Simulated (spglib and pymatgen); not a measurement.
Mn₂V₂O₇: one structure

This cell was written in a non-standard basis with a shifted origin.

```yaml
crystal:
  lattice:
    - [0.00000, -8.96285, 0.00000]
    - [5.48407, 0.00000, 4.97763]
    - [2.19887, -4.48142, 4.97763]
  atoms:
    - { symbol: Mn, position: [0.63700, 0.12491, 0.91552] }
    - { symbol: Mn, position: [0.01200, 0.12491, 0.91552] }
    - { symbol: O, position: [0.81838, 0.62491, 0.91552] }
    - { symbol: O, position: [0.02554, 0.24374, 0.51432] }
    - { symbol: O, position: [0.18868, 0.38424, 0.86084] }
    - { symbol: O, position: [0.13400, 0.86558, 0.97020] }
    - { symbol: O, position: [0.62434, 0.00608, 0.31672] }
    - { symbol: O, position: [0.50466, 0.37156, 0.87800] }
    - { symbol: O, position: [0.46714, 0.87826, 0.95304] }
    - { symbol: V, position: [0.16975, 0.21522, 0.22220] }
    - { symbol: V, position: [0.47643, 0.03460, 0.60884] }
```

Question: Reduce this cell to its standard setting and name the space group.

Answer: Monoclinic, point group 2, Pearson symbol mS22; the primitive cell holds 11 atoms. Sites, in one of the equivalent choices of origin:

Space group C2 (No. 5); a = 6.570 Å, b = 8.963 Å, c = 5.095 Å, α = γ = 90.00°, β = 102.31°

```tsv
atom	site	symmetry	x	y	z
Mn	2b	2	0.5000	0.8138	0.5000
Mn	2b	2	0.5000	0.1888	0.5000
V	4c	1	0.2564	0.5027	0.1030
O	2a	2	0.0000	0.0074	0.0000
O	4c	1	0.2320	0.1645	0.7046
O	4c	1	0.2721	0.3399	0.2909
O	4c	1	0.4182	0.0009	0.2176
```

Coordinates from mp-1221818 of the Materials Project (computed, not measured). By spglib and pymatgen, symprec 0.01 Å.
